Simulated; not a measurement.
## Bands, cutoff and cost in G0W0 for WSe2 (layers cut from the bulk crystal)

How do accuracy and time trade against each other in G0W0 on WSe2 (layers cut from the bulk crystal)?

Calculated with an electronic-structure code; G0W0 on PBEsol, plane waves, PAW; PAW set soft_1.

**1. The starting structure**

The cell holds 3 atoms: 2 Se and 1 W. Its edges and angles: a = 3.240 Å, b = 3.240 Å, c = 29.900 Å, α = 90.0°, β = 90.0°, γ = 120.0°. It derives from WSe2. Vacuum lies along c.

The structure was relaxed with PBEsol-D3(BJ). The runs that relaxed it are not among those shown. Spin-orbit coupling is left out unless a step names it. The Coulomb interaction is cut off across the vacuum.

**2. 144 empty bands, screening to 38 eV**

Now the one-shot GW correction: screening in the RPA, then the self-energy of the levels asked for. This step takes PAW set soft_1 files.

Contents of input.yaml:

```yaml
crystal:
  lattice:
    - [3.2404767544, 0.0, 0.0]
    - [-1.6202383772, 2.8063351897, 0.0]
    - [0.0, 0.0, 29.9]
  atoms:
    - { symbol: Se, position: [0.3333333333, 0.6666666667, 0.4437964158] }
    - { symbol: W, position: [0.6666666667, 0.3333333333, 0.5] }
    - { symbol: Se, position: [0.3333333333, 0.6666666667, 0.5562035842] }
  periodic: [true, true, false]
kpoints:
  mp_grid: { grid: [6, 6, 1] }
hamiltonian:
  xc: pbesol
  pseudopotentials: { kind: paw, paw: { folder: soft_1 }, xc_functional: pbe }
scf:
  occupations: { method: fixed }
gw:
  n_empty_bands: 144
  ecut_chi: 38
  qp_bands: [v2, c2]
  qp_kpoints: band_edges
  screening: { model: contour_deformation }
```

Launch:

```sh
> dft run input.yaml --threads 2 --pin off --max-ram 92160MiB --backend cuda --events-out ev --progress --plain --runs-dir out --devices 1 --max-vram 13GiB
```

Numbers of over 12 decimals in the logs are rounded to 6 here.

The log of the run:

```text
GPUs: using 1 of 1 available (devices: 1).
Engine: dft, x86_64-unknown-linux-gnu
Pseudopotentials: kind: paw
Pseudopotential: Se, paw, valence charge 16, recommended cutoff 420 eV (normal), soft_1/Se.paw
Pseudopotential: W, paw, valence charge 14, recommended cutoff 420 eV (normal), soft_1/W.paw
Functional definition: PBEsol
  exchange = pbesol_x
  correlation = pbesol_c
device memory: the entry about to start is reckoned to put 1.9 GiB on a device that reports 62.8 GiB free (of which the cap on the GPU budget leaves the run 13.0 GiB)
GPU FFT provider: cuFFT
GPU libraries: cuBLAS 13.8.2, cuFFT 12.4.0, cuSOLVER 12.3.4
Crystal: 3 atoms, lattice volume = 271.907 Å³
Basis set: ecut = 420 eV, 5415 PW (Γ)
Bands: 28, of which v1, the nominal top of the filled ones, is band 23 counted from 1 (22 counted from 0)
Symmetry: 12 space group operations
Space group: P-6m2 (ITA 187), of the structure as read, at distance tolerance 6.5e-5 Å
k-points: 7 of 36 (time reversal used)
Non-local potential: Se, projectors of the file, l = 0: 2, l = 1: 2, l = 2: 3, l = 3: 1
Non-local potential: W, projectors of the file, l = 0: 3, l = 1: 2, l = 2: 2, l = 3: 1
PAW form: soft (Blöchl's): semilocal exchange-correlation on the pseudo side does not see the compensation charge
PAW frozen core: Se, regenerated for the run's functional, and the local potential with it (the file was generated under x = pbe(κ = 0.804, μ = 0.219515), c = pbe(β = 0.066725))
PAW frozen core: W, regenerated for the run's functional, and the local potential with it (the file was generated under x = pbe(κ = 0.804, μ = 0.219515), c = pbe(β = 0.066725))
PAW one-centre angular grid: Se, 590 points (default); XC on 64 Gauss nodes
PAW one-centre angular grid: W, 590 points (default); XC on 64 Gauss nodes
Initial density: superposition of atomic densities (neutral atoms: chi_scale 0, normalization atom)
Initial wavefunctions: pseudopotential atomic-orbital guess
GPU buffer pool allocated for 115200 grid points (all kernels)
GPU transforms: local potential and band sums: pruned to the plane-wave sphere, on 24×24×200
Functional: x = pbesol(κ = 0.804, μ = 0.123457), c = pbesol(β = 0.046)
iter 1 solved again at ethr=2.98e-3 eV; its pass at ethr=3.10e-3 eV (dr2=1.37e0 eV) is discarded
SCF iter   1: F=—  HF=-21108.131939 eV  |F-HF|=—  |Δ(HF+E_count)|=         —  Δρ=1.60e-2  dr2=1.35e0  ethr=2.98e-3  ⟨swp⟩=1.9  Hψ=1215  notcnv=0  defer=17
preconditioner: auto → Resta (q_TF=auto, 2.029 Å⁻¹)  ε∞=2.1  [insulator: Δε(μ)=1.711 eV  Ē_g=9.227 eV  n_scr=18 (ndim 8)  ℏωp=9.6 eV  f_vac=0.757  ε∞_Penn≈2.1  vacuum switching on, ρ_ref=6.2e-3 e/Å³]
SCF iter   2: F=—  HF=-21107.815624 eV  |F-HF|=—  |Δ(HF+E_count)|=   3.16e-1  Δρ=9.62e-3  dr2=3.13e-1  ethr=2.94e-3  ⟨swp⟩=3.1  Hψ=333  notcnv=0  defer=18
SCF iter   3: F=—  HF=-21107.792634 eV  |F-HF|=—  |Δ(HF+E_count)|=   2.30e-2  Δρ=5.66e-3  dr2=3.00e-1  ethr=6.80e-4  ⟨swp⟩=4.0  Hψ=423  notcnv=0  defer=21
SCF iter   4: F=—  HF=-21107.747826 eV  |F-HF|=—  |Δ(HF+E_count)|=   4.48e-2  Δρ=1.70e-3  dr2=6.16e-3  ethr=6.52e-4  ⟨swp⟩=2.9  Hψ=273  notcnv=0  defer=21
SCF iter   5: F=—  HF=-21107.747924 eV  |F-HF|=—  |Δ(HF+E_count)|=   9.76e-5  Δρ=3.18e-4  dr2=1.76e-4  ethr=1.34e-5  ⟨swp⟩=3.4  Hψ=421  notcnv=0  defer=21
SCF iter   6: F=—  HF=-21107.748067 eV  |F-HF|=—  |Δ(HF+E_count)|=   1.43e-4  Δρ=1.09e-4  dr2=2.14e-5  ethr=3.83e-7  ⟨swp⟩=3.4  Hψ=423  notcnv=0  defer=21
SCF iter   7: F=—  HF=-21107.748074 eV  |F-HF|=—  |Δ(HF+E_count)|=   7.10e-6  Δρ=2.23e-5  dr2=1.41e-6  ethr=4.65e-8  ⟨swp⟩=3.6  Hψ=420  notcnv=0  defer=21
SCF iter   8: F=—  HF=-21107.748075 eV  |F-HF|=—  |Δ(HF+E_count)|=   1.01e-6  Δρ=9.76e-6  dr2=2.07e-7  ethr=3.07e-9  ⟨swp⟩=3.6  Hψ=425  notcnv=0  defer=21
SCF iter   9: F=-21107.748075 eV  HF=-21107.748075 eV  |F-HF|=3.89e-9  |Δ(HF+E_count)|=   1.17e-7  Δρ=1.43e-6  dr2=7.65e-9  ethr=2.17e-10  ⟨swp⟩=18.0  Hψ=1292  notcnv=0
SCF 1 converged in 9 iterations: F = -21107.748075 eV  dr2 = 7.65e-9
  greatest PAW one-centre occupation: 1.000 electrons in one spin orbital (limit 2), on the Se atom at site 2 (counted from 0), in its partial waves of l = 2
device memory: the entry about to start is reckoned to put 2.6 GiB on a device that reports 65.1 GiB free (of which the cap on the GPU budget leaves the run 13.0 GiB)
NSCF: frozen V_eff on 7 k-points
the band table was solved once the SCF had ended and its energy, with any forces and stress, was formed, with the checks that follow a solve (1292 applications of the Hamiltonian). They found nothing against the state; the energy, forces and stress were not computed again (output.eigenvalues in the input reference)
device memory: the entry about to start is reckoned to put 3.1 GiB on a device that reports 65.0 GiB free (of which the cap on the GPU budget leaves the run 13.0 GiB)
NSCF: frozen V_eff on 7 k-points
G₀W₀ screening: q 1/7
[... further progress lines ...]
SCF converged after 9 iterations
Free energy (F): -21107.748075 eV
Harris-Foulkes:  -21107.748075 eV  (|F-HF|=3.89e-9)
Internal energy: -21107.748075 eV  (E = F + TS)
E sigma→0 (E₀):  -21107.748075 eV
Fermi energy:    -5.104657 eV
--- Per-component energies (eV) ---
  E_band       = -1658.342485
  E_kinetic    = 646.483673
  E_local      = -127071.492584  (includes V_loc(G=0)·N_el)
  E_nonlocal   = -727.987140
  E_hartree    = 63225.245489
  E_xc         = -436.337408
  E_vxc        = -413.483771  (∫ρ·V_xc dr)
  E_paw        = -12623.630457  (= ΣΔE_a)
  E_vpaw       = -542.333985  (= ΣTr[D̂ρ^β])
  E_aug_tail   = -0.000590  (compensation charges beyond the density's cutoff)
  E_ewald      = 55877.732181
  E_core_change = 2.238761  (= ΣΔE_core)
  E_smearing   = -0.000000  (= −TS)
  E_closure    = -0.000000  (closes the sum)
  Σ components = -21107.748075   (vs F -21107.748075, Δ=0.00e0)
--- Band table (eV; the first three rows and the last of 7) ---
  k-point 0: bands = [... 19 lower, -7.3970, -6.2091, -6.2091, -5.6262, -1.9588 (-1.9588°), -1.9588 (-1.9588°), -1.7864, -1.7864, ... 1 higher]
  k-point 1: bands = [... 19 lower, -6.9817, -6.8399, -6.4239, -5.7787, -2.9771, -2.4421, -2.2637, -1.3538, ... 1 higher]
  k-point 2: bands = [... 19 lower, -7.7370, -7.1634, -6.4392, -6.1805, -2.9490, -2.6481, -1.7652, -0.6893, ... 1 higher]
  k-point 6: bands = [... 19 lower, -8.8723, -8.5350, -7.5536, -5.1047, -3.2916, -2.3553, -1.4218, 0.1561, ... 1 higher]
  ° read free of the cell's end (the report's vacuum.weakly_bound_levels)
--- G₀W₀: contour deformation, 6 samples at zero and on the imaginary axis and 2 off it, 36 q-points, 144 empty bands' worth ---
  eigenvalues of the whole cell's RPA ε∞ on this k-mesh (on a slab, of 1 + 4πα/V) = 1.1805, 4.1472, 4.1472; static W/v taken at q = 0 is 0.449779
  gw.qp_kpoints: band_edges: 7 of 7 stored k-points solved, in 1 pass; an edge of the gap read off the rows below is read off those points alone
    ik  band        ε_KS         Σx   Σc(E_QP)       V_xc       Z   E_QP_lin       E_QP  E_QP is
     0    22     -6.2091   -20.1445     1.6083   -18.7922  0.7455    -5.9545    -5.9530  root
     0    23     -5.6262   -18.0455     1.2016   -16.9872  0.7413    -5.4833    -5.4829  root
     0    24     -1.9588   -13.8485    -3.4488   -18.3286  0.7439    -0.8853    -0.9275  root
     0    25     -1.9588   -13.8485    -3.4488   -18.3286  0.7439    -0.8853    -0.9275  root
     1    22     -6.4239   -17.9677     2.1697   -15.7484  0.7480    -6.4735    -6.4734  root
     1    23     -5.7787   -18.7291     1.3304   -17.5894  0.7384    -5.5888    -5.5880  root
     1    24     -2.9771   -12.6370    -3.2220   -16.7238  0.7495    -2.0874    -2.1124  root
     1    25     -2.4421   -13.6835    -3.5551   -18.2594  0.7521    -1.3847    -1.4213  root
     2    22     -6.4392   -18.3954     1.6312   -16.9112  0.7305    -6.2928    -6.2922  root
     2    23     -6.1805   -19.0905     2.0203   -17.1851  0.7441    -6.0658    -6.0655  root
     2    24     -2.9490   -13.3980    -3.4920   -17.7938  0.7423    -2.0166    -2.0452  root
     2    25     -2.6481   -15.3620    -3.5775   -19.9768  0.7340    -1.5690    -1.6109  root
     3    22     -6.1589   -17.7982     1.7065   -16.1366  0.7424    -6.1141    -6.1140  root
     3    23     -5.8755   -18.4051     2.0103   -16.4652  0.7515    -5.8052    -5.8050  root
     3    24     -2.4491   -16.6426    -4.0187   -21.7676  0.7241    -1.2886    -1.3428  root
     3    25     -2.1929   -14.4439    -4.0179   -19.4229  0.7239    -1.1876    -1.2319  root
     4    22     -6.4201   -18.3037     2.3290   -15.9217  0.7463    -6.4732    -6.4731  root
     4    23     -5.9058   -19.4625     1.5143   -18.1797  0.7360    -5.6755    -5.6742  root
     4    24     -3.4569   -12.9455    -3.0970   -16.8980  0.7512    -2.5794    -2.6014  root
     4    25     -2.5150   -14.6025    -3.7244   -19.3270  0.7332    -1.4746    -1.5149  root
     5    22     -7.1745   -18.8038     2.5892   -16.1534  0.7294    -7.2359    -7.2357  root
     5    23     -5.6193   -18.4549     1.2836   -17.3687  0.7421    -5.4227    -5.4219  root
     5    24     -2.8472   -14.5058    -3.4251   -18.8812  0.7391    -1.8643    -1.8969  root
     5    25     -2.0634   -16.0129    -4.2601   -21.3531  0.7175    -0.9254    -0.9833  root
     6    22     -7.5536   -19.5211     2.7401   -16.7542  0.7162    -7.5805    -7.5805  root
     6    23     -5.1047   -18.4766     0.8287   -17.9051  0.7434    -4.8487    -4.8475  root
     6    24     -3.2916   -15.5878    -3.3241   -19.9656  0.7412    -2.2007    -2.2379  root
     6    25     -2.3553   -12.5017    -3.6730   -17.0946  0.7481    -1.4060    -1.4355  root
```

Run time: 10 s. Hardware: 1 × NVIDIA H100 80GB HBM3 (shared by 6 runs) with 2 threads of AMD EPYC 7R13 (Zen 3), shared host; peak memory 1.2 GiB.

This step gave:

```
bands summed                                 : 167
plane waves in the screening matrix          : 157
q-points in the mesh                         : 36
G0W0 gap on the mesh                         : 2.246 eV
k of the valence top                         : 0.3333, 0.3333, 0
k of the conduction bottom                   : 0.1667, 0.1667, 0
starting gap on the mesh                     : 1.648 eV
Z at the valence top                         : 0.7434
Z at the conduction bottom                   : 0.7512
least direct G0W0 gap on the computed points : 2.610 eV
```

The gap on the mesh goes from 1.65 eV to 2.25 eV, a correction of +0.60 eV. Between the two edge states, bare exchange in place of the xc potential would open the gap by 4.52 eV, and correlation takes back 3.93 eV.

**3. 361 empty bands, screening to 70 eV**

Another rung: the empty bands reach about as high as the screening cutoff, so the two stay in balance.

Edit input.yaml of step 2 so:

```diff
@@ -17,5 +17,6 @@
   occupations: { method: fixed }
+  convergence: { dr2_threshold: 1.0e-10 }
 gw:
-  n_empty_bands: 144
-  ecut_chi: 38
+  n_empty_bands: 361
+  ecut_chi: 70.0
   qp_bands: [v2, c2]
```

The log of the run:

```text
GPUs: using 1 of 1 available (devices: 1).
[...]
GPU FFT provider: cuFFT
GPU libraries: cuBLAS 13.8.2, cuFFT 12.4.0, cuSOLVER 12.3.4
Crystal: 3 atoms, lattice volume = 271.907 Å³
Basis set: ecut = 420 eV, 5415 PW (Γ)
Bands: 28, of which v1, the nominal top of the filled ones, is band 23 counted from 1 (22 counted from 0)
[... 1 set-up line left out ...]
[...]
k-points: 7 of 36 (time reversal used)
[...]
GPU buffer pool allocated for 115200 grid points (all kernels)
[...]
SCF iter  11: F=-21107.748075 eV  HF=-21107.748075 eV  |F-HF|=1.24e-10  |Δ(HF+E_count)|=  7.13e-10  Δρ=4.03e-8  dr2=9.52e-12  ethr=1.00e-12  ⟨swp⟩=17.7  Hψ=1229  notcnv=0
SCF 1 converged in 11 iterations: F = -21107.748075 eV  dr2 = 9.52e-12
[...]
NSCF: frozen V_eff on 7 k-points
[...]
G₀W₀ screening: q 1/7
[... further progress lines ...]
SCF converged after 11 iterations
Free energy (F): -21107.748075 eV
[...]
Internal energy: -21107.748075 eV  (E = F + TS)
E sigma→0 (E₀):  -21107.748075 eV
Fermi energy:    -5.104427 eV
[...]
--- Band table (eV; the first three rows and the last of 7) ---
  k-point 0: bands = [... 19 lower, -7.3968, -6.2088, -6.2088, -5.6260, -1.9586 (-1.9585°), -1.9586 (-1.9585°), -1.7862, -1.7862, ... 1 higher]
  k-point 1: bands = [... 19 lower, -6.9814, -6.8396, -6.4237, -5.7785, -2.9769, -2.4419, -2.2635, -1.3535, ... 1 higher]
  k-point 2: bands = [... 19 lower, -7.7367, -7.1632, -6.4390, -6.1803, -2.9488, -2.6479, -1.7650, -0.6890, ... 1 higher]
  k-point 6: bands = [... 19 lower, -8.8721, -8.5347, -7.5534, -5.1044, -3.2913, -2.3551, -1.4215, 0.1563, ... 1 higher]
  ° read free of the cell's end (the report's vacuum.weakly_bound_levels)
[...]
0    22     -6.2088   -20.1444     1.2689   -18.7922  0.7387    -6.2924    -6.2921  root
     0    23     -5.6260   -18.0455     0.9140   -16.9872  0.7348    -5.7707    -5.7702  root
     0    24     -1.9586   -13.8485    -3.7810   -18.3286  0.7370    -1.2431    -1.2595  root
     0    25     -1.9586   -13.8485    -3.7810   -18.3286  0.7370    -1.2431    -1.2595  root
     1    22     -6.4237   -17.9677     1.8676   -15.7484  0.7423    -6.7789    -6.7754  root
     1    23     -5.7785   -18.7291     1.0283   -17.5893  0.7316    -5.8901    -5.8899  root
     1    24     -2.9769   -12.6370    -3.5066   -16.7237  0.7431    -2.3869    -2.3968  root
     1    25     -2.4419   -13.6835    -3.8514   -18.2593  0.7462    -1.7014    -1.7174  root
[...]
6    22     -7.5534   -19.5211     2.4514   -16.7542  0.7110    -7.8729    -7.8689  root
     6    23     -5.1044   -18.4766     0.5118   -17.9051  0.7367    -5.1642    -5.1641  root
     6    24     -3.2913   -15.5878    -3.6661   -19.9656  0.7331    -2.5654    -2.5796  root
     6    25     -2.3551   -12.5017    -3.9384   -17.0946  0.7428    -1.6872    -1.7007  root
```

Run time: 20 s. Hardware: 1 × NVIDIA H100 80GB HBM3 (shared by 6 runs) with 2 threads; peak memory 1.6 GiB; 20 s of CPU time.

Numbers from this step:

```yaml
bands_summed: 384
plane_waves_in_the_screening_matrix: 353
q_points_in_the_mesh: 36
g0w0_gap_on_the_mesh: 2.283 eV
k_of_the_valence_top: 0.3333, 0.3333, 0
k_of_the_conduction_bottom: 0.1667, 0.1667, 0
starting_gap_on_the_mesh: 1.648 eV
z_at_the_valence_top: 0.7367
z_at_the_conduction_bottom: 0.7450
least_direct_g0w0_gap_on_the_computed_points: 2.585 eV
```

Against the run with 6×6×1 mesh, 144 empty bands, screening to 38 eV, PAW set soft_1 files, the gap moves by +0.04 eV.

**4. Convergence and cost**

Times are wall times on 1 × NVIDIA H100 80GB HBM3 (shared by 6 runs) with 2 threads of AMD EPYC 7R13 (Zen 3), shared host, good to a factor of about two.

```csv
mesh,files,frequency,bands summed,cutoff (eV),start (eV),G0W0 (eV),time,host memory (GiB)
6×6×1,PAW set soft_1,contour deformation,167,38,1.648,2.246,10 s,1.2
6×6×1,PAW set soft_1,contour deformation,384,70,1.648,2.283,20 s,1.6
```

The parts of the quasiparticle energy at the two band edges (eV; QP = start + Σx + Σc − Vxc):

```csv
run,edge,start,Σx,Σc,Vxc,Z,QP
167 bands,valence top,-5.10,-18.48,0.83,-17.91,0.74,-4.85
167 bands,conduction bottom,-3.46,-12.95,-3.10,-16.90,0.75,-2.60
384 bands,valence top,-5.10,-18.48,0.51,-17.91,0.74,-5.16
384 bands,conduction bottom,-3.46,-12.95,-3.38,-16.90,0.74,-2.88
```

**5. Results**

| Property | Result |
| --- | --- |
| 167 bands, 38 eV | 2.246 eV |
| 384 bands, 70 eV | 2.283 eV |
| estimated limit in bands and cutoff | 2.31 eV |
| mesh and start | 6×6×1, PBEsol |

In words: A line in one over the bands through the two rungs gives 2.31 eV, +0.03 eV from the top rung; with two points alone it is an unchecked estimate. The rungs stand 0.07 eV (167 bands) and 0.03 eV (384 bands) from it. From 167 to 384 bands the gap moves by +0.04 eV. Σc changes by −0.32 eV at the valence top and −0.28 eV at the conduction bottom, so the levels themselves move more than the gap between them. The mesh in the plane is coarse for a sheet; gap and any exciton binding can still move on denser ones. The many-body steps are scalar-relativistic: spin-orbit coupling is not in them.

[Paths, hosts, dates, memory and timing lines, banners, echoed tables and standing remarks are left out of the program output.]

[Logs are printed without paths, hosts, clocks, repeated set-up lines and the standing remarks that a program may print on its own settings, such as how far it seeks lower states.]

[Runs of the session that timed out or met a known fault of the program may be left out.]

[Cells called generated may have been cut or substituted from an entry of the Crystallography Open Database or the Materials Project.]

[Hosts, paths, dates, database ids (printed as entryN), source tags and the programs' standing remarks are cut or masked in the printed files.]
